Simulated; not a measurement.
# Bands, cutoff and cost in G0W0 for NaZnCl3 (cubic perovskite) (Pm-3m)

Wanted: a G0W0 gap for NaZnCl3 (cubic perovskite) (Pm-3m) that is converged in bands and cutoff, or an estimate of the limit.

Method: G0W0 on PBEsol, plane waves, PAW.

**1. The structure**

It takes space group Pm-3m (No. 221, cubic). Conventional cell: a = 4.774 Å, b = 4.774 Å, c = 4.774 Å, α = 90.00°, β = 90.00°, γ = 90.00°. Nearest to Na lie 12 Cl at 3.38 Å. Nearest to Zn lie 6 Cl at 2.39 Å. Nearest to Cl lie 2 Zn at 2.39 Å and 4 Na at 3.38 Å. It derives from NaCdCl3. Farther neighbours and most contacts between anions are not listed.

The structure was relaxed with PBEsol-D3(BJ). The runs that relaxed it are not among those shown. The default PAW set here is soft_2. Its files were made with PBE.

**2. 82 empty bands, screening to 48 eV**

Now the one-shot GW correction: screening in the RPA, then the self-energy of the levels asked for.

Input file input.yaml:

```yaml
crystal:
  lattice:
    - [4.7742725669, 0.0, 0.0]
    - [0.0, 4.7742725669, 0.0]
    - [0.0, 0.0, 4.7742725669]
  atoms:
    - { symbol: Na, position: [0.0, 0.0, 0.0] }
    - { symbol: Zn, position: [0.5, 0.5, 0.5] }
    - { symbol: Cl, position: [0.5, 0.5, 0.0] }
    - { symbol: Cl, position: [0.5, 0.0, 0.5] }
    - { symbol: Cl, position: [0.0, 0.5, 0.5] }
kpoints:
  mp_grid: { grid: [4, 4, 4] }
hamiltonian:
  xc: pbesol
scf:
  occupations: { method: fixed }
gw:
  n_empty_bands: 82
  ecut_chi: 48
  qp_bands: [v2, c2]
  qp_kpoints: band_edges
  screening: { model: contour_deformation }
```

On the command line:

```bash
dft run input.yaml --threads 4 --pin off --max-ram 17510MiB --backend cpu --events-out ev --progress --plain --runs-dir out
```

Numbers of over 12 decimals in the logs are rounded to 6 here.

The log of the run:

```text
Engine: dft, aarch64-unknown-linux-gnu
Pseudopotentials: kind: paw
Pseudopotential: Na, paw, valence charge 9, recommended cutoff 420 eV (normal), Na.paw
Pseudopotential: Zn, paw, valence charge 12, recommended cutoff 420 eV (normal), Zn.paw
Pseudopotential: Cl, paw, valence charge 7, recommended cutoff 420 eV (normal), Cl.paw
Functional definition: PBEsol
  exchange = pbesol_x
  correlation = pbesol_c
Crystal: 5 atoms, lattice volume = 108.823 Å³
Basis set: ecut = 420 eV, 2103 PW (Γ)
Bands: 26, of which v1, the nominal top of the filled ones, is band 21 counted from 1 (20 counted from 0)
Symmetry: 48 space group operations
Space group: Pm-3m (ITA 221), of the structure as read, at distance tolerance 4.8e-5 Å
k-points: 10 of 64
Non-local potential: Na, projectors of the file, l = 0: 3, l = 1: 2, l = 2: 1
Non-local potential: Zn, projectors of the file, l = 0: 2, l = 1: 2, l = 2: 3, l = 3: 1
Non-local potential: Cl, projectors of the file, l = 0: 2, l = 1: 2, l = 2: 2
PAW form: soft (Blöchl's): semilocal exchange-correlation on the pseudo side does not see the compensation charge
PAW frozen core: Na, regenerated for the run's functional, and the local potential with it (the file was generated under x = pbe(κ = 0.804, μ = 0.219515), c = pbe(β = 0.066725))
PAW frozen core: Zn, regenerated for the run's functional, and the local potential with it (the file was generated under x = pbe(κ = 0.804, μ = 0.219515), c = pbe(β = 0.066725))
PAW frozen core: Cl, regenerated for the run's functional, and the local potential with it (the file was generated under x = pbe(κ = 0.804, μ = 0.219515), c = pbe(β = 0.066725))
PAW one-centre angular grid: Na, 110 points (default); XC on 64 Gauss nodes
PAW one-centre angular grid: Zn, 590 points (default); XC on 64 Gauss nodes
PAW one-centre angular grid: Cl, 110 points (default); XC on 64 Gauss nodes
Initial density: superposition of atomic densities (neutral atoms: chi_scale 0, normalization atom), corrected by the library's trained network
Initial wavefunctions: pseudopotential atomic-orbital guess
Functional: x = pbesol(κ = 0.804, μ = 0.123457), c = pbesol(β = 0.046)
SCF iter   1: F=—  HF=-7945.419611 eV  |F-HF|=—  |Δ(HF+E_count)|=         —  Δρ=4.52e-3  dr2=2.51e-2  ethr=1.77e-3  ⟨swp⟩=5.0  Hψ=1091  notcnv=0  defer=24
preconditioner: auto → Resta (q_TF=auto, 2.328 Å⁻¹)  ε∞=3.4  [insulator: Δε(μ)=1.559 eV  Ē_g=14.548 eV  n_scr=26 (ndim 8)  ℏωp=22.5 eV  f_vac=0.087  ε∞_Penn≈3.4]
SCF iter   2: F=—  HF=-7945.411479 eV  |F-HF|=—  |Δ(HF+E_count)|=   8.13e-3  Δρ=1.67e-3  dr2=4.16e-3  ethr=5.97e-5  ⟨swp⟩=2.0  Hψ=499  notcnv=0  defer=28
SCF iter   3: F=—  HF=-7945.410805 eV  |F-HF|=—  |Δ(HF+E_count)|=   6.74e-4  Δρ=1.07e-3  dr2=7.76e-4  ethr=9.91e-6  ⟨swp⟩=2.0  Hψ=426  notcnv=0  defer=28
SCF iter   4: F=—  HF=-7945.410519 eV  |F-HF|=—  |Δ(HF+E_count)|=   2.85e-4  Δρ=3.28e-4  dr2=1.10e-4  ethr=1.85e-6  ⟨swp⟩=2.0  Hψ=400  notcnv=0  defer=24
SCF iter   5: F=—  HF=-7945.410527 eV  |F-HF|=—  |Δ(HF+E_count)|=   8.10e-6  Δρ=5.95e-5  dr2=7.98e-6  ethr=2.63e-7  ⟨swp⟩=2.9  Hψ=461  notcnv=0  defer=18
SCF iter   6: F=—  HF=-7945.410527 eV  |F-HF|=—  |Δ(HF+E_count)|=   1.69e-7  Δρ=2.56e-5  dr2=9.25e-7  ethr=1.90e-8  ⟨swp⟩=2.3  Hψ=422  notcnv=0  defer=10
SCF iter   7: F=-7945.410527 eV  HF=-7945.410527 eV  |F-HF|=2.98e-8  |Δ(HF+E_count)|=   1.61e-7  Δρ=7.95e-6  dr2=6.73e-8  ethr=2.38e-10  ⟨swp⟩=7.4  Hψ=1133  notcnv=0
SCF 1 converged in 7 iterations: F = -7945.410527 eV  dr2 = 6.73e-8
  greatest PAW one-centre occupation: 0.999 electrons in one spin orbital (limit 2), on the Na atom at site 0 (counted from 0), in its partial waves of l = 0
NSCF: frozen V_eff on 10 k-points
G₀W₀ screening: q 1/10
[... further progress lines ...]
SCF converged after 7 iterations
Free energy (F): -7945.410527 eV
Harris-Foulkes:  -7945.410527 eV  (|F-HF|=2.98e-8)
Internal energy: -7945.410527 eV  (E = F + TS)
E sigma→0 (E₀):  -7945.410527 eV
Fermi energy:    3.006902 eV
--- Per-component energies (eV) ---
  E_band       = -278.092648
  E_kinetic    = 736.876933
  E_local      = -4110.920709  (includes V_loc(G=0)·N_el)
  E_nonlocal   = 822.844631
  E_hartree    = 1587.145628
  E_xc         = -491.823985
  E_vxc        = -466.222160  (∫ρ·V_xc dr)
  E_paw        = -3974.449747  (= ΣΔE_a)
  E_vpaw       = -434.966288  (= ΣTr[D̂ρ^β])
  E_aug_tail   = -0.000087  (compensation charges beyond the density's cutoff)
  E_ewald      = -2516.170535
  E_core_change = 1.087345  (= ΣΔE_core)
  E_smearing   = -0.000000  (= −TS)
  E_closure    = 0.000000  (closes the sum)
  Σ components = -7945.410527   (vs F -7945.410527, Δ=0.00e0)
--- Band table (eV; the first three rows and the last of 10) ---
  k-point 0: bands = [... 17 lower, 2.0018, 2.2902, 2.2902, 2.2902, 4.6378, 7.1341, 10.9238, 10.9238, ... 1 higher]
  k-point 1: bands = [... 17 lower, 1.8674, 1.8674, 2.2113, 2.2113, 5.9487, 7.9676, 10.7167, 11.7757, ... 1 higher]
  k-point 2: bands = [... 17 lower, 1.6606, 1.7201, 2.1889, 2.1889, 7.8405, 9.2445, 9.6129, 11.8049, ... 1 higher]
  k-point 9: bands = [... 17 lower, 2.9376, 2.9376, 3.0069, 3.0069, 7.8491, 9.4190, 9.4190, 9.4190, ... 1 higher]
--- G₀W₀: contour deformation, 6 samples at zero and on the imaginary axis and 2 off it, 64 q-points, 82 empty bands' worth ---
  eigenvalues of the whole cell's RPA ε∞ on this k-mesh (on a slab, of 1 + 4πα/V) = 3.4335, 3.4335, 3.4335; static W/v taken at q = 0 is 0.291244
  bands read: the sum over 103 bands ends inside a degenerate multiplet in 1 slot, whose members it reads at an even weight; the widest, k=6: bands 103 to 104 (counted from 1) at 1/2 each
  gw.qp_kpoints: band_edges: 7 of 10 stored k-points solved, in 1 pass; an edge of the gap read off the rows below is read off those points alone
    valence top: of the k-points left out ik 4 came nearest to being solved in a further pass, in band 21 (counted from 1, as in the quasiparticle table): it holds the edge there only if its correction is more favourable than any solved in that band by at least 0.401 eV; those differ by 0.275 eV
    conduction bottom: of the k-points left out ik 1 came nearest to being solved in a further pass, in band 22 (counted from 1, as in the quasiparticle table): it holds the edge there only if its correction is more favourable than any solved in that band by at least 0.749 eV; those differ by 0.658 eV
    ik  band        ε_KS         Σx   Σc(E_QP)       V_xc       Z   E_QP_lin       E_QP  E_QP is
     0    20      2.2902   -20.9920     3.2342   -16.8858  0.7774     1.4049     1.4182  root
     0    21      2.2902   -20.9920     3.2342   -16.8858  0.7774     1.4049     1.4182  root
     0    22      4.6378   -10.0600    -3.1831   -14.6602  0.8174     6.0789     6.0550  root
     0    23      7.1341    -4.3635    -3.2357    -8.3489  0.8452     7.8904     7.8838  root
     3    20      2.1195   -21.6459     3.4354   -17.1921  0.7737     1.0811     1.1012  root
     3    21      2.5619   -22.4230     3.3197   -18.1573  0.7788     1.6005     1.6159  root
     3    22      6.7340    -9.9010    -3.4121   -14.7528  0.8093     8.2065     8.1738  root
     3    23      8.6068    -5.7594    -3.3044    -9.9926  0.8326     9.5476     9.5357  root
     5    20      2.9221   -21.5755     3.3188   -17.3537  0.7793     2.0055     2.0193  root
     5    21      2.9899   -28.0182     3.4580   -23.4129  0.7848     1.8215     1.8426  root
     5    22      9.6918    -4.7413    -3.3992    -9.1865  0.8305    10.7548    10.7378  root
     5    23     10.0311   -11.6985    -4.3461   -17.7013  0.7763    11.7684    11.6879  root
     6    20      2.5877   -22.3993     3.3276   -18.1285  0.7787     1.6293     1.6447  root
     6    21      2.5877   -22.3993     3.3276   -18.1285  0.7787     1.6293     1.6447  root
     6    22      7.2630    -9.4837    -3.5914   -14.5506  0.8075     8.7750     8.7385  root
     6    23      8.8961    -5.3763    -3.3253    -9.6680  0.8327     9.8755     9.8624  root
     7    20      2.5547   -22.1299     3.3554   -17.8240  0.7777     1.5885     1.6043  root
     7    21      2.5942   -21.3203     3.3773   -16.9877  0.7765     1.6226     1.6390  root
     7    22      8.6609   -10.5520    -3.8114   -15.8764  0.7941    10.2225    10.1740  root
     7    23      8.9535    -4.2142    -3.3064    -8.4874  0.8367     9.9332     9.9202  root
     8    20      2.9298   -21.5922     3.3178   -17.3734  0.7793     2.0152     2.0289  root
     8    21      2.9984   -28.0281     3.4605   -23.4214  0.7848     1.8311     1.8522  root
     8    22      8.4912    -3.7522    -3.2530    -7.9144  0.8415     9.4113     9.4004  root
     8    23      9.8831   -10.2048    -4.0558   -15.7919  0.7864    11.4641    11.4145  root
     9    20      3.0069   -28.0409     3.4649   -23.4306  0.7847     1.8404     1.8616  root
     9    21      3.0069   -28.0409     3.4649   -23.4306  0.7847     1.8404     1.8616  root
     9    22      7.8491    -3.3758    -3.1960    -7.4268  0.8458     8.7130     8.7041  root
     9    23      9.4190    -7.3190    -3.7524   -12.3930  0.8148    10.7656    10.7405  root
```

Run time: 9.6 s. Hardware: 4 threads of Arm Neoverse V1, shared host; peak memory 0.43 GiB.

Numbers from this step:

- bands summed: 103
- RPA ε∞ on this mesh (eigenvalues): 3.434, 3.434, 3.434
- plane waves in the screening matrix: 81
- q-points in the mesh: 64
- G0W0 gap on the mesh: 4.026 eV
- k of the valence top: 0.25, -0.5, -0.5
- k of the conduction bottom: 0, 0, 0
- starting gap on the mesh: 1.631 eV
- Z at the valence top: 0.7793
- Z at the conduction bottom: 0.8174
- least direct G0W0 gap on the computed points: 4.637 eV

The gap on the mesh goes from 1.63 eV to 4.03 eV, a correction of +2.40 eV, though a band edge has moved to another state.

**3. 324 empty bands, screening to 120 eV**

Another rung: the empty bands reach about as high as the screening cutoff, so the two stay in balance.

Changes to input.yaml since step 2:

```diff
@@ -18,4 +18,4 @@
 gw:
-  n_empty_bands: 82
-  ecut_chi: 48
+  n_empty_bands: 324
+  ecut_chi: 120.0
   qp_bands: [v2, c2]
```

The log of the run:

```text
[...]
Crystal: 5 atoms, lattice volume = 108.823 Å³
Basis set: ecut = 420 eV, 2103 PW (Γ)
Bands: 26, of which v1, the nominal top of the filled ones, is band 21 counted from 1 (20 counted from 0)
[... 1 set-up line left out ...]
[...]
k-points: 10 of 64
[...]
SCF iter   1: F=—  HF=-7945.419611 eV  |F-HF|=—  |Δ(HF+E_count)|=         —  Δρ=4.52e-3  dr2=2.51e-2  ethr=1.77e-3  ⟨swp⟩=5.0  Hψ=1091  notcnv=0  defer=24
[...]
SCF iter   7: F=-7945.410527 eV  HF=-7945.410527 eV  |F-HF|=2.98e-8  |Δ(HF+E_count)|=   1.61e-7  Δρ=7.95e-6  dr2=6.73e-8  ethr=2.38e-10  ⟨swp⟩=7.4  Hψ=1133  notcnv=0
SCF 1 converged in 7 iterations: F = -7945.410527 eV  dr2 = 6.73e-8
[...]
NSCF: frozen V_eff on 10 k-points
G₀W₀ screening: q 1/10
[... further progress lines ...]
SCF converged after 7 iterations
Free energy (F): -7945.410527 eV
[...]
Internal energy: -7945.410527 eV  (E = F + TS)
E sigma→0 (E₀):  -7945.410527 eV
Fermi energy:    3.006902 eV
[...]
--- Band table (eV; the first three rows and the last of 10) ---
  k-point 0: bands = [... 17 lower, 2.0018, 2.2902, 2.2902, 2.2902, 4.6378, 7.1341, 10.9238, 10.9238, ... 1 higher]
  k-point 1: bands = [... 17 lower, 1.8674, 1.8674, 2.2113, 2.2113, 5.9487, 7.9676, 10.7167, 11.7757, ... 1 higher]
  k-point 2: bands = [... 17 lower, 1.6606, 1.7201, 2.1889, 2.1889, 7.8405, 9.2445, 9.6129, 11.8049, ... 1 higher]
  k-point 9: bands = [... 17 lower, 2.9376, 2.9376, 3.0069, 3.0069, 7.8491, 9.4190, 9.4190, 9.4190, ... 1 higher]
[...]
0    20      2.2902   -20.9920     2.8293   -16.8858  0.7690     0.9826     1.0132  root
     0    21      2.2902   -20.9920     2.8293   -16.8858  0.7690     0.9826     1.0132  root
     0    22      4.6378   -10.0600    -3.6784   -14.6602  0.8135     5.5680     5.5596  root
     0    23      7.1341    -4.3635    -3.3706    -8.3489  0.8437     7.7532     7.7490  root
     3    20      2.1195   -21.6459     3.0959   -17.1921  0.7656     0.7240     0.7617  root
     3    21      2.5619   -22.4230     2.9698   -18.1573  0.7699     1.2353     1.2660  root
     3    22      6.7340    -9.9010    -3.9050   -14.7528  0.8051     7.6929     7.6808  root
     3    23      8.6068    -5.7594    -3.5141    -9.9926  0.8300     9.3326     9.3260  root
[...]
9    20      3.0069   -28.0409     3.3634   -23.4306  0.7734     1.7349     1.7600  root
     9    21      3.0069   -28.0409     3.3634   -23.4306  0.7734     1.7349     1.7600  root
     9    22      7.8491    -3.3758    -3.3498    -7.4268  0.8457     8.5560     8.5503  root
     9    23      9.4190    -7.3190    -4.1448   -12.3930  0.8123    10.3594    10.3481  root
```

Elapsed: 67 s, on 4 threads; peak memory 1.1 GiB.

This step gave:

```yaml
bands_summed: 345
rpa_eps_infinity_on_this_mesh_eigenvalues: 3.442, 3.442, 3.442
plane_waves_in_the_screening_matrix: 341
q_points_in_the_mesh: 64
g0w0_gap_on_the_mesh: 3.800 eV
k_of_the_valence_top: -0.5, -0.5, -0.5
k_of_the_conduction_bottom: 0, 0, 0
starting_gap_on_the_mesh: 1.631 eV
z_at_the_valence_top: 0.7734
z_at_the_conduction_bottom: 0.8135
least_direct_g0w0_gap_on_the_computed_points: 4.546 eV
```

Against the run with 4×4×4 mesh, 82 empty bands, screening to 48 eV, the gap moves by −0.23 eV.

**4. Side by side**

Times are wall times on 4 threads of Arm Neoverse V1, shared host, good to a factor of about two.

| mesh | files | frequency | bands summed | cutoff (eV) | start (eV) | G0W0 (eV) | time | host memory (GiB) |
| --- | --- | --- | --- | --- | --- | --- | --- | --- |
| 4×4×4 | default PAW | contour deformation | 103 | 48 | 1.631 | 4.026 | 9.6 s | 0.43 |
| 4×4×4 | default PAW | contour deformation | 345 | 120 | 1.631 | 3.800 | 67 s | 1.1 |

The parts of the quasiparticle energy at the two band edges (eV; QP = start + Σx + Σc − Vxc):

| run | edge | start | Σx | Σc | Vxc | Z | QP |
| --- | --- | --- | --- | --- | --- | --- | --- |
| 103 bands | valence top | 2.93 | -21.59 | 3.32 | -17.37 | 0.78 | 2.03 |
| 103 bands | conduction bottom | 4.64 | -10.06 | -3.18 | -14.66 | 0.82 | 6.05 |
| 345 bands | valence top | 3.01 | -28.04 | 3.36 | -23.43 | 0.77 | 1.76 |
| 345 bands | conduction bottom | 4.64 | -10.06 | -3.68 | -14.66 | 0.81 | 5.56 |

 Where G0W0 reorders the edges (103 bands), the two states listed lie further apart at the start than the starting gap.

**5. Outcome**

```yaml
103_bands_48_ev: 4.026 eV
345_bands_120_ev: 3.800 eV
mesh_and_start: 4×4×4, PBEsol
```

What this shows: From 103 to 345 bands the gap moves by −0.23 eV while the time grows 6.9-fold. The states at the edges change along the series or lie close to crossing, so no limit is drawn from it. This is the ideal cubic cell; many perovskites, halides above all, are cubic only on average, and local tilts or off-centring can widen the gap. A d shell, filled or nearly so, lies near the gap. One-shot GW converges very slowly in bands there, not always from below, and on a semilocal start the gap tends to come out low; starts rich in exact exchange can overshoot instead.

[Paths, hosts, dates, memory and timing lines, banners, echoed tables and standing remarks are left out of the program output.]

[Logs are printed without paths, hosts, clocks, repeated set-up lines and the standing remarks that a program may print on its own settings, such as how far it seeks lower states.]

[Runs of the session that timed out or met a known fault of the program may be left out.]

[Cells called generated may have been cut or substituted from an entry of the Crystallography Open Database or the Materials Project.]

[Hosts, paths, dates, database ids (printed as entryN), source tags and the programs' standing remarks are cut or masked in the printed files.]
